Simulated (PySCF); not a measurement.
C₅H₁₀O₂, SMILES C(CC(=O)O)(C)C, singlet (GFN2-xTB optimised geometry):

```
17

C      1.562    -1.541     0.282
C      1.035    -0.137     0.000
C      1.564     0.378    -1.336
C     -0.497    -0.137     0.000
C     -1.072     1.255     0.000
O     -0.560     2.235     0.467
O     -2.282     1.288    -0.581
H      2.649    -1.542     0.286
H      1.222    -2.235    -0.484
H      1.216    -1.899     1.249
H      1.370     0.540     0.792
H      1.208     1.388    -1.521
H      1.234    -0.263    -2.151
H      2.651     0.396    -1.332
H     -0.867    -0.627     0.905
H     -0.895    -0.680    -0.859
H     -2.649     2.185    -0.549
```

Computed with B3LYP/def2-SVP in PySCF 2.14.0.

Task: What are the frontier orbital energies and the dipole moment?

Result: HOMO-2 -9.04 eV, HOMO-1 -8.77 eV, HOMO -7.56 eV, LUMO 0.26 eV, LUMO+1 1.33 eV; dipole moment 1.39 D.

Meta-Löwdin charges at B3LYP/def2-SVP: C1 -0.28, C2 -0.03, C3 -0.29, C4 -0.21, C5 0.51, O6 -0.45, O7 -0.44, H8 0.09, H9 0.09, H10 0.09, H11 0.09, H12 0.10, H13 0.08, H14 0.09, H15 0.11, H16 0.10, H17 0.33.
